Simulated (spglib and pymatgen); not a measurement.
## KBi(PSe$_{3}$)$_{2}$ structure problem

KBi(PSe3)2: monoclinic, a = 12.4863 Å, b = 7.6465 Å, c = 12.5794 Å, α = 90.00°, β = 111.03°, γ = 90.00°.

### Question
Compute d for (231) and (-1 0 1) and their interplanar angle.

### Answer
d(231) = 2.230 Å, d(-1 0 1) = 10.330 Å, angle between normals 96.4°; both lie in the zone [1 -1 1].

### Question
Give the spacings of the planes (2 -1 1) and (3 2 -2) and the angle between them.

### Answer
d(2 -1 1) = 3.944 Å, d(3 2 -2) = 2.750 Å, angle between normals 94.5°; both lie in the zone [011].

### Question
Give the spacings of the planes (-2 0 3) and (-2 2 1) and the angle between them.

### Answer
d(-2 0 3) = 3.976 Å, d(-2 2 1) = 3.251 Å, angle between normals 67.0°; both lie in the zone [-3 -2 -2].

The structure is the DFT-relaxed one (GGA, GGA+U or r2SCAN) of Materials Project entry mp-569435. Analysis: spglib and pymatgen, 0.01 Å.
